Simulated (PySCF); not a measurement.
Gas-phase reaction: O + 2 H → H2O

Method: PySCF energies (xtb for GFN2) plus ideal-gas RRHO corrections (1 bar). The comparison is the NASA 1993 polynomial table, which mixes measured and estimated data. † marks an energy on the PBE0/def2-TZVP geometry and frequencies; other levels use their own. MP2 freezes the core. 6-31G* has spherical d functions here. Open shells (unrestricted): O (multiplicity 3, electronic degeneracy 9), H (multiplicity 2); the rest are closed-shell singlets. GFN2 has no spin-polarisation term. Spin-orbit splitting is ignored; it lowers the true energy and changes the entropy of O. B3LYP is the form with VWN-RPA correlation. For this reaction the table lies outside the span of B3LYP, CCSD(T), M06-2X, MP2, PBE0, r2SCAN, ωB97M-V, ωB97X-V in their largest bases here; which side is off was not settled. MP2 isn't extrapolated to the basis-set limit; its ΔH°(298 K) is -850.5 kJ in def2-SVP and -914.7 kJ in def2-TZVPP. The harmonic model lacks anharmonicity and excited electronic states, which grow with temperature; levels with a mode under 35 cm⁻¹ are left out.

```tsv
level	ΔH°(298 K), kJ	minus table	ΔG°(1200 K), kJ
table	-927.0	-	-664.1
B3LYP/6-31G*	-864.4	62.6	-601.0
B3LYP/def2-TZVP†	-903.6	23.4	-640.0
GFN2-xTB	-1310.5	-383.5	-1047.0
MP2/def2-TZVPP†	-914.7	12.3	-651.1
PBE/def2-SVP	-901.4	25.6	-638.4
PBE0/def2-QZVP†	-901.1	25.9	-637.4
LDA/def2-TZVP†	-1051.7	-124.7	-788.1
ωB97M-V/def2-TZVP†	-908.5	18.5	-644.8
```
